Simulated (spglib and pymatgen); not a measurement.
# Y3Al7Cu2: one structure

A powder of Y₃Al₇Cu₂ is trigonal.

Simulated powder pattern, Mo Kα, λ = 0.71073 Å (kinematic, ideal powder, no thermal factors, no anomalous dispersion; the 18 strongest lines at most, above 1 %, up to 2θ = 45°):

| 2θ (°) | I/Imax (%) |
|---|---|
| 9.66 | 18 |
| 10.75 | 9.5 |
| 14.20 | 24 |
| 14.92 | 67 |
| 15.52 | 20 |
| 17.33 | 19 |
| 17.81 | 100 |
| 18.43 | 8.9 |
| 19.39 | 9.5 |
| 20.87 | 12 |
| 25.58 | 10 |
| 26.00 | 14 |
| 27.80 | 27 |
| 28.62 | 11 |
| 28.64 | 12 |
| 30.11 | 22 |
| 37.57 | 9.8 |
| 41.44 | 14 |

Assign Miller indices and find the cell.

Centring R, a = b = 5.4723 Å, c = 25.3238 Å, α = β = 90.00°, γ = 120.00°. Lines: 9.66° (0006), 10.75° (1 0 -1 4), 14.20° (1 0 -1 7), 14.92° (1 1 -2 0), 15.52° (0 1 -1 8), 17.33° (0 2 -2 1), 17.81° (1 1 -2 6), 18.43° (0 2 -2 4), 19.39° (0 0 0 12), 20.87° (1 1 -2 9), 25.58° (2 1 -3 7), 26.00° (3 0 -3 0), 27.80° (3 0 -3 6)+(0 3 -3 6), 28.62° (2 0 -2 14), 28.64° (1 1 -2 15), 30.11° (2 2 -4 0), 37.57° (1 1 -2 21), 41.44° (1 4 -5 6)+(4 1 -5 6). The structure behind the pattern has space group R-3m, hexagonal axes (No. 166); the lines alone need not fix it.

Coordinates from mp-865990 of the Materials Project (computed, not measured). Analysis: spglib and pymatgen, 0.01 Å.
